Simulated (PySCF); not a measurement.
Gas-phase reaction: 3 N₂H₂ + 2 i-Si₄H₁₀ ⇌ 6 HSiNH₂ + 2 SiH₄

Method: PySCF energies plus ideal-gas RRHO corrections (1 bar). † marks an energy on the PBE0/def2-TZVP geometry and frequencies; other levels use their own. CCSD(T) freezes the core. All species are closed-shell singlets. HSiNH₂: computed as isolated molecules; such fragments, hydroxides, amides, oligomers or adducts are transient or little studied in the gas. CCSD(T) isn't extrapolated to the basis-set limit.

r2SCAN/def2-TZVP† gives ΔH°(298 K) = -80 kJ.

**Question.** What do PBE/def2-SVP, PBE/def2-TZVP†, CCSD(T)/def2-SVP† give?

**Answer.** PBE/def2-SVP: -55 kJ; PBE/def2-TZVP†: -98 kJ; CCSD(T)/def2-SVP†: -92 kJ. For scale, ΔH°(298 K) is -80 kJ at this level, -209 kJ at ωB97M-V/def2-TZVP†, and runs from -231 to -51 kJ over the 17 levels computed.
